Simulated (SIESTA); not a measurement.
Band structure of Ti₃PO₂ (P1, 6 atoms in the cell).

```
Ti3PO2
1.0
    3.17241     0.00000     0.00000
   -1.58621     2.74739     0.00000
    0.00000     0.00000     8.02282
Ti P O
3 1 2
Direct
  0.34871   0.68283   0.69881
  0.66572   0.35054   0.30044
  0.01948   0.01582   0.00101
  0.98169   0.96445   0.50461
  0.32880   0.65204   0.13826
  0.65560   0.33432   0.85686
```

Computed with LDA PW92, numerical atomic orbitals DZP, PseudoDojo LDA standard norm-conserving potentials (rewritten from UPF to PSML) (SIESTA).

Settings: XC.functional = LDA; XC.authors = PW92; potentials = PseudoDojo LDA standard; PAO.BasisSize = DZP; PAO.EnergyShift = 0.01 Ry; MeshCutoff = 300 Ry; kgrid.MonkhorstPack = 8 8 3; OccupationFunction = MP; OccupationMPOrder = 1; ElectronicTemperature = 100 meV; MaxSCFIterations = 150; SCF.Mixer.Method = Pulay; SCF.Mixer.Weight = 0.25; SCF.Mixer.History = 6.

The starting cell comes from a database of computed structures (which also holds hypothetical and non-ambient phases and stackings), without a prior relaxation at this level. Its atoms were displaced at random from the sites of space group no. 164. Spin polarisation is off; with an odd number of electrons in the cell that forces a metal, and a magnetic state may lie lower. Values carry the incompleteness of an atom-centred basis.

Levels in eV from the Fermi level, bands 23 to 28:
```tsv
point	23	24	25	26	27	28
Γ	-1.25	-1.21	-1.06	-0.71	-0.65	-0.01
M	-3.89	-2.99	-1.91	-0.44	0.15	0.66
K	-5.07	-4.16	-0.78	0.09	0.12	0.60
A	-1.42	-1.37	-1.02	-0.63	-0.52	-0.28
L	-4.20	-2.26	-1.89	-1.60	0.78	0.93
H	-5.11	-4.19	-0.37	-0.12	-0.07	0.09
```

Bands cross the Fermi level along this path, so the cell is metallic at this level.

Higher empty bands are left out: an atom-centred basis made for the valence describes them poorly.
